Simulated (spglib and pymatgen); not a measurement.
Simulated powder pattern, Cu Kα1, λ = 1.54056 Å (kinematic, ideal powder, no thermal factors, no anomalous dispersion; the 14 strongest lines at most, above 1 %, up to 2θ = 90°):

```json
[
 {"2θ (°)": "27.13", "I/Imax (%)": "31"},
 {"2θ (°)": "28.92", "I/Imax (%)": "39"},
 {"2θ (°)": "36.16", "I/Imax (%)": "49"},
 {"2θ (°)": "36.49", "I/Imax (%)": "39"},
 {"2θ (°)": "40.07", "I/Imax (%)": "100"},
 {"2θ (°)": "41.20", "I/Imax (%)": "53"},
 {"2θ (°)": "41.51", "I/Imax (%)": "94"},
 {"2θ (°)": "59.92", "I/Imax (%)": "26"},
 {"2θ (°)": "61.72", "I/Imax (%)": "13"},
 {"2θ (°)": "64.21", "I/Imax (%)": "18"},
 {"2θ (°)": "64.65", "I/Imax (%)": "23"},
 {"2θ (°)": "65.03", "I/Imax (%)": "16"},
 {"2θ (°)": "66.97", "I/Imax (%)": "27"},
 {"2θ (°)": "85.52", "I/Imax (%)": "13"}
]
```

Problem. To which candidate does the pattern belong?
A. SiO2, R-3, hexagonal axes (No. 148), a = b = 12.4918 Å, c = 7.1125 Å, α = β = 90.00°, γ = 120.00°
B. SiO2, P2₁2₁2₁ (No. 19), a = 6.8758 Å, b = 7.0117 Å, c = 7.0126 Å, α = β = γ = 90.00°
C. V6Si5, Ibam (No. 72), a = 7.4475 Å, b = 15.8334 Å, c = 4.8021 Å, α = β = γ = 90.00°
D. Nb5Si3, P6₃/mcm (No. 193), a = b = 7.5833 Å, c = 5.3064 Å, α = β = 90.00°, γ = 120.00°

Solution. D, Nb5Si3, P6₃/mcm (No. 193), a = b = 7.5833 Å, c = 5.3064 Å, α = β = 90.00°, γ = 120.00°

Other candidates: V6Si5, DFT-relaxed, Materials Project mp-976; SiO2, DFT-relaxed, Materials Project mp-559550; SiO2, DFT-relaxed, Materials Project mp-556961.

Coordinates from mp-567871 of the Materials Project (computed, not measured). (spglib and pymatgen; tolerance 0.01 Å.)
